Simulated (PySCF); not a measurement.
Gas-phase reaction: 2 B(CH3)3 + 3 C4H6 (butadiene) = B2H6 + 6 C3H5 (allyl)

Computed with PySCF and rigid-rotor harmonic-oscillator thermochemistry at 1 bar. † marks an energy on the PBE0/def2-TZVP geometry and frequencies; other levels use their own. MP2 and CCSD(T) freeze the core. Open shells (unrestricted): C3H5 (allyl) (multiplicity 2); the rest are closed-shell singlets. B3LYP is the form with VWN-RPA correlation. MP2 isn't extrapolated to the basis-set limit. CCSD(T) isn't extrapolated to the basis-set limit. Warning, spin contamination: C3H5 (allyl) (CCSD(T)/def2-SVP†, HF/def2-TZVP†, MP2/def2-SVP†).

```csv
level,"ΔH°(298 K), kJ"
B3LYP/def2-TZVP†,844
BLYP/def2-TZVP†,…
CCSD(T)/def2-SVP†,930
HF/def2-TZVP†,534
MP2/def2-SVP†,1109
PBE/def2-SVP,…
PBE/def2-TZVP†,874
PBE0/def2-TZVP,…
r2SCAN/def2-TZVP†,811
ωB97M-V/def2-TZVP†,942
ωB97X-V/def2-TZVP†,…
```

Task: Fill in the missing entries.

Result: 
- BLYP/def2-TZVP†, ΔH°(298 K), kJ: 820
- PBE/def2-SVP, ΔH°(298 K), kJ: 902
- PBE0/def2-TZVP, ΔH°(298 K), kJ: 871
- ωB97X-V/def2-TZVP†, ΔH°(298 K), kJ: 924
